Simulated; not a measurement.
Checking a run of the unnamed code on a sheet of SnSe2 (3 atoms in the cell). The aim is a self-consistent single point with DFT, PBE, plane waves, default PAW files.

Cell that was meant: a = 3.8125 Å, b = 3.8125 Å, c = 17.0997 Å, α = 90.00°, β = 90.00°, γ = 120.00°.

Part of the input:

Input for the unnamed code:
```yaml
    - [-1.90623100, 3.30169000, 0.00000000]
    - [0.00000000, 0.00000000, 17.09973600]
  atoms:
    - { symbol: Sn, position_ang: [0.00000000, 0.00000000, 0.49999628] }
    - { symbol: Se, position_ang: [0.33333327, 0.66666734, 0.59064198] }
    - { symbol: Se, position_ang: [0.66666639, 0.33333202, 0.40936768] }
basis:
  ecutwfc: 420.0 eV
kpoints:
```

The program printed (abridged):

```
WARN dft: RAYON_NUM_THREADS=1 ignored (pool sized by the plan → 1); use --threads N
Pseudopotentials: kind: paw
   [... lines left out ...]
Symmetry: 1 space group operations
Space group: P1 (ITA 1), of the structure as read, at distance tolerance 6.0e-5 Å
k-points: 25 of 49 (time reversal used)
Initial density: superposition of atomic densities (neutral atoms: chi_scale 0, normalization atom), corrected by the library's trained network
Initial wavefunctions: pseudopotential atomic-orbital guess
Eigensolver: davidson
Functional: x = pbe(κ = 0.804, μ = 0.2195149727645171), c = pbe(β = 0.06672455060314922)
SCF iter   1: F=—  HF=-70647.671981 eV  |F-HF|=—  |Δ(HF+E_count)|=         —  Δρ=4.64e0  dr2=6.79e4  ethr=1.77e-3  ⟨swp⟩=93.0  Hψ=53486  notcnv=64  defer=586
all-band conjugate gradients solve this SCF's bands
preconditioner: auto → LDOS
SCF iter   2: F=—  HF=-18218.231255 eV  |F-HF|=—  |Δ(HF+E_count)|=    5.24e4  Δρ=2.55e0  dr2=8.58e3  ethr=1.77e-3  ⟨swp⟩=24.5  Hψ=17337  notcnv=0  defer=114
   [... lines left out ...]
SCF iter  17: F=—  HF=-13015.391154 eV  |F-HF|=—  |Δ(HF+E_count)|=   3.08e-6  Δρ=3.86e-5  dr2=4.57e-6  ethr=2.76e-9  ⟨swp⟩=12.5  Hψ=4435  notcnv=0
SCF iter  18: F=—  HF=-13015.391154 eV  |F-HF|=—  |Δ(HF+E_count)|=   2.93e-8  Δρ=1.50e-5  dr2=6.21e-7  ethr=2.76e-9  ⟨swp⟩=5.5  Hψ=2533  notcnv=0
SCF iter  19: F=-13015.391154 eV  HF=-13015.391154 eV  |F-HF|=1.57e-8  |Δ(HF+E_count)|=   1.47e-8  Δρ=5.45e-6  dr2=5.21e-8  ethr=1.00e-12  ⟨swp⟩=15.3  Hψ=30140  notcnv=0
SCF 1 converged in 19 iterations: F = -13015.391154 eV  dr2 = 5.21e-8
Free energy (F): -13015.391154 eV
Internal energy: -13015.348650 eV  (E = F + TS)
E sigma→0 (E₀):  -13015.369902 eV
Entropy (-TS):   -0.042505 eV (-14.168 meV/atom)
Fermi energy:    0.442086 eV
--- Forces (eV/Å), atoms counted from 1 ---
  atom   1  Sn -5072.85086391 -5072.50376522    -0.26076464
  atom   2  Se -5988.96072971 11061.65511463  4637.37451273
  atom   3  Se 11061.81060035 -5989.15109359 -4637.11314012
--- Stress (GPa, compression-positive) ---
     4002.826021    -226.871027   -1150.299949
     -226.871002    4004.587440    1150.366143
    -1150.299780    1150.366007     625.774519
  P = ⅓ Tr σ = 2877.7293 GPa (28777.293 kbar)
  The stress holds the Pulay correction. Without it, at fixed plane waves, as pw.x and ABINIT print it: P = 2861.8409 GPa
```

**Question.** Is anything amiss in this input, and did it matter?

**Answer.** The run is not sound. The fault is this: fractional positions typed under position_ang. The same three numbers mean different points as fractional and as Cartesian coordinates. To fix it, make label and numbers agree, by changing either. The run converged in 19 iterations without an error; against the sound input the free energy rises by 1320 eV/atom, the largest force goes from 0.626 to 13410 eV/Å and no clean gap remains on the mesh (levels overlap or are partly filled), against 1.00 eV before.

An input that runs soundly differs in these lines (not the only fix; some lines may just follow from the change or write a value another way):
```diff
-    - { symbol: Sn, position_ang: [0.00000000, 0.00000000, 0.49999628] }
-    - { symbol: Se, position_ang: [0.33333327, 0.66666734, 0.59064198] }
-    - { symbol: Se, position_ang: [0.66666639, 0.33333202, 0.40936768] }
+    - { symbol: Sn, position: [0.00000000, 0.00000000, 0.50000000] }
+    - { symbol: Se, position: [0.33333300, 0.66666700, 0.59063700] }
+    - { symbol: Se, position: [0.66666700, 0.33333300, 0.40936300] }
```

With that input, the run converged in 7 iterations: free energy E − TS (on the zero of these files) -16963.3296 eV; gap on the k-point mesh 1.00 eV; pressure averaged over the cell with its vacuum 1.35 GPa; largest force (vector length) 0.626 eV/Å (DFT, PBE, plane waves, default PAW files).

On the sound input: the starting cell was generated: these elements placed on a structure prototype, without a prior relaxation; it need not be a known phase or ordering of this composition.
